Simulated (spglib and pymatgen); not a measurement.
Space group Cmcm (No. 63); a = 3.503 Å, b = 20.294 Å, c = 4.975 Å, α = β = γ = 90.00°

```csv
atom,site,symmetry,x,y,z
Ca,4c,m2m,0.0000,0.2188,0.2500
Ca,4c,m2m,0.0000,0.3789,0.2500
In,4c,m2m,0.0000,0.0382,0.2500
N,4c,m2m,0.0000,0.1993,0.7500
```

Problem. Expand the sites to the full conventional cell.

Solution. 16 atoms, in fractional coordinates:

```tsv
atom	x	y	z
Ca	0.0000	0.2188	0.2500
Ca	0.0000	0.7812	0.7500
Ca	0.5000	0.2812	0.7500
Ca	0.5000	0.7188	0.2500
Ca	0.0000	0.3789	0.2500
Ca	0.0000	0.6211	0.7500
Ca	0.5000	0.1211	0.7500
Ca	0.5000	0.8789	0.2500
In	0.0000	0.0382	0.2500
In	0.0000	0.9618	0.7500
In	0.5000	0.4618	0.7500
In	0.5000	0.5382	0.2500
N	0.0000	0.1993	0.7500
N	0.0000	0.8007	0.2500
N	0.5000	0.3007	0.2500
N	0.5000	0.6993	0.7500
```

Coordinates from mp-510086 of the Materials Project (computed, not measured). Worked out with spglib and pymatgen to 0.01 Å.
